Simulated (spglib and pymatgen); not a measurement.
K₂LiInCl₆ structure problem

```
CELL_PARAMETERS angstrom
      0.00000     5.11524     5.11524
      5.11524     0.00000     5.11524
      5.11524     5.11524     0.00000
ATOMIC_POSITIONS crystal
  K  0.75000 0.75000 0.75000
  K  0.25000 0.25000 0.25000
  Li 0.50000 0.50000 0.50000
  In 0.00000 0.00000 0.00000
  Cl 0.75180 0.24820 0.24820
  Cl 0.24820 0.75180 0.75180
  Cl 0.24820 0.75180 0.24820
  Cl 0.75180 0.24820 0.75180
  Cl 0.24820 0.24820 0.75180
  Cl 0.75180 0.75180 0.24820
```

Problem. Give the reciprocal lattice vectors (with 2π) and the volume of the Brillouin zone.

Solution. rows in 1/Å:
```
-0.6142   0.6142   0.6142
 0.6142  -0.6142   0.6142
 0.6142   0.6142  -0.6142
```

Zone volume 0.9266 Å⁻³.

Problem. How many irreducible k-points remain of a Γ-centred 8×8×8 mesh, with time reversal?

Solution. 29 of 512.

Structure: Materials Project mp-1111672, relaxed with DFT. By spglib and pymatgen, symprec 0.01 Å.
